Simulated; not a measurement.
A thermal frame of composition Al7Si, cell Al56Si8, held well above this temperature first, held near 2 GPa [in the run: it was liquid; mean temperature 1072 K (target 1060 K); density 2.40 g/cm³; mean pressure 1.4 GPa against a target of 2], from MD with PBE at 1060 K. Computed with PBE (plane waves, PAW).

```json
{
  "plane_wave_cutoff": "420 eV",
  "k-points": "3x3x3 mesh centred on Gamma",
  "Fermi-Dirac width": "0.091 eV",
  "spin": "not polarised; no spin-orbit coupling"
}
```



```yaml
crystal:
  lattice:
    - [10.63304, 0.00000, 0.00000]
    - [0.00000, 10.63304, 0.00000]
    - [0.00000, 0.00000, 10.63304]
  atoms:
    - { symbol: Al, position: [0.02015, 0.34925, 0.55326] }
    - { symbol: Al, position: [0.63859, 0.50261, 0.83471] }
    - { symbol: Al, position: [0.36529, 0.24483, 0.78219] }
    - { symbol: Al, position: [0.41443, 0.52253, 0.02256] }
    - { symbol: Al, position: [0.94748, 0.90821, 0.81410] }
    - { symbol: Al, position: [0.48870, 0.36651, 0.22169] }
    - { symbol: Al, position: [0.67891, 0.48653, 0.46910] }
    - { symbol: Al, position: [0.07405, 0.62195, 0.98005] }
    - { symbol: Al, position: [0.88629, 0.61861, 0.13957] }
    - { symbol: Al, position: [0.03037, 0.32291, 0.06109] }
    - { symbol: Al, position: [0.56249, 0.22139, 0.46658] }
    - { symbol: Al, position: [0.09870, 0.82363, 0.10192] }
    - { symbol: Al, position: [0.49504, 0.66785, 0.52000] }
    - { symbol: Al, position: [0.04532, 0.73230, 0.33305] }
    - { symbol: Al, position: [0.20140, 0.35433, 0.33264] }
    - { symbol: Al, position: [0.55280, 0.73356, 0.78351] }
    - { symbol: Al, position: [0.59294, 0.72158, 0.02069] }
    - { symbol: Al, position: [0.58833, 0.58080, 0.22851] }
    - { symbol: Al, position: [0.08811, 0.06326, 0.06523] }
    - { symbol: Al, position: [0.26634, 0.76721, 0.41830] }
    - { symbol: Al, position: [0.27183, 0.01952, 0.79359] }
    - { symbol: Al, position: [0.77860, 0.37337, 0.04586] }
    - { symbol: Al, position: [0.97592, 0.46618, 0.32014] }
    - { symbol: Al, position: [0.78222, 0.71149, 0.66339] }
    - { symbol: Al, position: [0.34740, 0.84836, 0.64305] }
    - { symbol: Al, position: [0.84929, 0.14306, 0.88533] }
    - { symbol: Al, position: [0.71333, 0.06460, 0.35065] }
    - { symbol: Al, position: [0.80875, 0.26018, 0.50141] }
    - { symbol: Al, position: [0.74066, 0.34426, 0.27854] }
    - { symbol: Al, position: [0.62906, 0.88135, 0.56695] }
    - { symbol: Al, position: [0.43067, 0.13736, 0.20988] }
    - { symbol: Al, position: [0.48515, 0.05939, 0.66808] }
    - { symbol: Al, position: [0.15882, 0.77198, 0.79771] }
    - { symbol: Al, position: [0.78360, 0.03680, 0.67044] }
    - { symbol: Al, position: [0.65346, 0.09397, 0.09214] }
    - { symbol: Al, position: [0.40732, 0.98613, 0.44007] }
    - { symbol: Al, position: [0.16144, 0.54559, 0.52532] }
    - { symbol: Al, position: [0.83264, 0.36176, 0.74952] }
    - { symbol: Al, position: [0.34692, 0.79240, 0.95466] }
    - { symbol: Al, position: [0.82880, 0.61596, 0.91289] }
    - { symbol: Al, position: [0.99472, 0.59831, 0.71646] }
    - { symbol: Al, position: [0.32900, 0.88328, 0.17288] }
    - { symbol: Al, position: [0.30177, 0.30008, 0.06958] }
    - { symbol: Al, position: [0.84515, 0.90664, 0.01035] }
    - { symbol: Al, position: [0.60616, 0.27315, 0.74394] }
    - { symbol: Al, position: [0.25753, 0.26742, 0.57369] }
    - { symbol: Al, position: [0.95610, 0.21422, 0.28111] }
    - { symbol: Al, position: [0.71464, 0.79456, 0.21626] }
    - { symbol: Al, position: [0.18567, 0.07286, 0.30116] }
    - { symbol: Al, position: [0.90011, 0.94476, 0.25054] }
    - { symbol: Al, position: [0.44279, 0.43993, 0.58636] }
    - { symbol: Al, position: [0.54222, 0.26632, 0.98087] }
    - { symbol: Al, position: [0.04357, 0.81007, 0.59277] }
    - { symbol: Al, position: [0.96794, 0.01524, 0.47824] }
    - { symbol: Al, position: [0.09709, 0.20156, 0.77587] }
    - { symbol: Al, position: [0.62562, 0.95155, 0.88533] }
    - { symbol: Si, position: [0.84490, 0.72652, 0.44809] }
    - { symbol: Si, position: [0.37515, 0.54319, 0.38538] }
    - { symbol: Si, position: [0.19601, 0.02641, 0.56884] }
    - { symbol: Si, position: [0.34832, 0.62787, 0.76706] }
    - { symbol: Si, position: [0.44017, 0.04756, 0.99487] }
    - { symbol: Si, position: [0.21101, 0.55615, 0.16138] }
    - { symbol: Si, position: [0.49035, 0.79506, 0.30211] }
    - { symbol: Si, position: [0.25228, 0.42837, 0.86094] }
```

Q: Give the forces on atoms 3, 35, 46, 48, 58, 64 (eV/Å), the static pressure (no kinetic part).

A: 
```tsv
atom	Fx Fy Fz
Al3	0.431 0.186 0.945
Al35	1.558 -0.553 0.945
Al46	-0.329 -0.146 -1.098
Al48	0.123 0.361 0.691
Si58	-1.325 -0.946 -1.713
Si64	-0.842 0.524 0.240
```
- static pressure (no kinetic part): 0.39 GPa
